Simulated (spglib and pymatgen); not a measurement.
**Sm(Tl₃Te₂)₃: a form to analyse**

```yaml
crystal:
  lattice:
    - [-4.52287, 4.52287, 6.77120]
    - [4.52287, -4.52287, 6.77120]
    - [4.52287, 4.52287, -6.77120]
  atoms:
    - { symbol: Sm, position: [0.00000, 0.00000, 0.00000] }
    - { symbol: Tl, position: [0.50000, 0.50000, 0.00000] }
    - { symbol: Tl, position: [0.31364, 0.79844, 0.79544] }
    - { symbol: Tl, position: [0.68636, 0.20156, 0.20456] }
    - { symbol: Tl, position: [0.79844, 0.00300, 0.48480] }
    - { symbol: Tl, position: [0.20156, 0.99700, 0.51520] }
    - { symbol: Tl, position: [0.00300, 0.51820, 0.20456] }
    - { symbol: Tl, position: [0.99700, 0.48180, 0.79544] }
    - { symbol: Tl, position: [0.51820, 0.31364, 0.51520] }
    - { symbol: Tl, position: [0.48180, 0.68636, 0.48480] }
    - { symbol: Te, position: [0.23591, 0.23591, 0.00000] }
    - { symbol: Te, position: [0.76409, 0.76409, 0.00000] }
    - { symbol: Te, position: [0.32246, 0.84990, 0.17236] }
    - { symbol: Te, position: [0.67754, 0.15010, 0.82764] }
    - { symbol: Te, position: [0.84990, 0.67754, 0.52744] }
    - { symbol: Te, position: [0.15010, 0.32246, 0.47256] }
```

Write the same structure as an XYZ file.


```xyz
16
Lattice="-4.5229 4.5229 6.7712 4.5229 -4.5229 6.7712 4.5229 4.5229 -6.7712" Properties=species:S:1:pos:R:3 pbc="T T T"
Sm     0.0000     0.0000     0.0000
Tl     0.0000     0.0000     6.7712
Tl     5.7904     1.4050     2.1440
Tl    -1.2675     3.1179     4.6272
Tl    -1.4050     5.7904     2.1440
Tl     5.9279    -1.2675     4.6272
Tl     3.2554    -1.4050     2.1440
Tl     1.2675     5.9279     4.6272
Tl     1.4050     3.2554     2.1440
Tl     3.1179     1.2675     4.6272
Te     0.0000     0.0000     3.1948
Te     0.0000     0.0000    10.3476
Te     3.1651    -1.6060     6.7712
Te     1.3578     6.1289     0.0000
Te     1.6060     3.1651     6.7712
Te     2.9169     1.3578     0.0000
```

Coordinates from mp-1188848 of the Materials Project (computed, not measured). Analysis: spglib and pymatgen, 0.01 Å.
